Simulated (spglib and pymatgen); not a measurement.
Here is the system:

```yaml
crystal:
  lattice:
    - [13.91310, 0.00000, 0.00000]
    - [0.00000, 4.55984, 0.00000]
    - [0.00000, 0.00000, 16.52984]
  atoms:
    - { symbol: Ba, position: [0.76032, 0.75000, 0.33198] }
    - { symbol: Ba, position: [0.23968, 0.25000, 0.66802] }
    - { symbol: Ba, position: [0.73968, 0.25000, 0.83198] }
    - { symbol: Ba, position: [0.26032, 0.75000, 0.16802] }
    - { symbol: Sm, position: [0.58038, 0.25000, 0.09736] }
    - { symbol: Sm, position: [0.41962, 0.75000, 0.90264] }
    - { symbol: Sm, position: [0.91962, 0.75000, 0.59736] }
    - { symbol: Sm, position: [0.08038, 0.25000, 0.40264] }
    - { symbol: Sm, position: [0.43720, 0.75000, 0.39108] }
    - { symbol: Sm, position: [0.56280, 0.25000, 0.60892] }
    - { symbol: Sm, position: [0.06280, 0.25000, 0.89108] }
    - { symbol: Sm, position: [0.93720, 0.75000, 0.10892] }
    - { symbol: Te, position: [0.97426, 0.25000, 0.71618] }
    - { symbol: Te, position: [0.02574, 0.75000, 0.28382] }
    - { symbol: Te, position: [0.52574, 0.75000, 0.21618] }
    - { symbol: Te, position: [0.47426, 0.25000, 0.78382] }
    - { symbol: Te, position: [0.87062, 0.25000, 0.47151] }
    - { symbol: Te, position: [0.12938, 0.75000, 0.52849] }
    - { symbol: Te, position: [0.62938, 0.75000, 0.97151] }
    - { symbol: Te, position: [0.37062, 0.25000, 0.02849] }
    - { symbol: Te, position: [0.79434, 0.25000, 0.16608] }
    - { symbol: Te, position: [0.20566, 0.75000, 0.83392] }
    - { symbol: Te, position: [0.70566, 0.75000, 0.66608] }
    - { symbol: Te, position: [0.29434, 0.25000, 0.33392] }
    - { symbol: Te, position: [0.91111, 0.75000, 0.92196] }
    - { symbol: Te, position: [0.08889, 0.25000, 0.07804] }
    - { symbol: Te, position: [0.58889, 0.25000, 0.42196] }
    - { symbol: Te, position: [0.41111, 0.75000, 0.57804] }
```

Task: Reduce this cell to its standard setting and name the space group.

Result: Orthorhombic, point group mmm, Pearson symbol oP28; the primitive cell holds 28 atoms. Sites, in one of the equivalent choices of origin:

Space group Pnma (No. 62); a = 13.913 Å, b = 4.560 Å, c = 16.530 Å, α = β = γ = 90.00°

```
atom  site  symmetry       x       y       z
----  ----  --------  ------  ------  ------
Ba      4c       .m.  0.2397  0.2500  0.6680
Sm      4c       .m.  0.0804  0.2500  0.4026
Sm      4c       .m.  0.0628  0.2500  0.8911
Te      4c       .m.  0.0257  0.7500  0.2838
Te      4c       .m.  0.3706  0.2500  0.0285
Te      4c       .m.  0.2943  0.2500  0.3339
Te      4c       .m.  0.0889  0.2500  0.0780
```

Structure: Materials Project mp-17786, relaxed with DFT. By spglib and pymatgen, symprec 0.01 Å.
